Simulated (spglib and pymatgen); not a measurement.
Simulated powder pattern, Cu Kα, λ = 1.54184 Å (kinematic, ideal powder, no thermal factors, no anomalous dispersion; the 14 strongest lines at most, above 1 %, up to 2θ = 90°):

```
2θ (°)  I/Imax (%)
------  ----------
5.35           100
10.71          7.6
22.04          2.4
23.17          4.0
24.22          4.5
25.92          4.3
26.99          3.0
27.33          3.7
29.45          2.4
29.94          3.0
30.02          2.8
30.10          2.7
30.43          4.3
32.52          2.3
```

### Question
Which structure gives this pattern?
A. PbS, C2/m (No. 12), a = 5.9703 Å, b = 5.9694 Å, c = 16.5660 Å, α = γ = 90.00°, β = 94.38°
B. PbS, R3m, hexagonal axes (No. 160), a = b = 4.2253 Å, c = 10.3558 Å, α = β = 90.00°, γ = 120.00°
C. PbS, C2 (No. 5), a = 5.9657 Å, b = 5.9706 Å, c = 22.3056 Å, α = γ = 90.00°, β = 95.40°
D. HgS, P6₃mc (No. 186), a = b = 4.1964 Å, c = 6.8703 Å, α = β = 90.00°, γ = 120.00°

### Answer
A, PbS, C2/m (No. 12), a = 5.9703 Å, b = 5.9694 Å, c = 16.5660 Å, α = γ = 90.00°, β = 94.38°

Other candidates: PbS, DFT-relaxed, Materials Project mp-561320; HgS, DFT-relaxed, Materials Project mp-973676; PbS, DFT-relaxed, Materials Project mp-1057015.

The structure is the DFT-relaxed one (GGA, GGA+U or r2SCAN) of Materials Project entry mp-726184. Worked out with spglib and pymatgen to 0.01 Å.
